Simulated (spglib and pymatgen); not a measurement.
Space group P6/mmm (No. 191); a = 5.6298 Å, b = 5.6298 Å, c = 3.0395 Å, α = 90.00°, β = 90.00°, γ = 120.00°

| atom | site | symmetry | x | y | z |
|---|---|---|---|---|---|
| La | 1a | 6/mmm | 0.0000 | 0.0000 | 0.0000 |
| B | 2c | -6m2 | 0.3333 | 0.6667 | 0.0000 |
| Ir | 3g | mmm | 0.5000 | 0.5000 | 0.5000 |

List all atoms of the conventional cell.

6 atoms, in fractional coordinates:

| atom | x | y | z |
|---|---|---|---|
| La | 0.0000 | 0.0000 | 0.0000 |
| B | 0.3333 | 0.6667 | 0.0000 |
| B | 0.6667 | 0.3333 | 0.0000 |
| Ir | 0.0000 | 0.5000 | 0.5000 |
| Ir | 0.5000 | 0.0000 | 0.5000 |
| Ir | 0.5000 | 0.5000 | 0.5000 |

The structure is the DFT-relaxed one (GGA, GGA+U or r2SCAN) of Materials Project entry mp-10112. (spglib and pymatgen; tolerance 0.01 Å.)
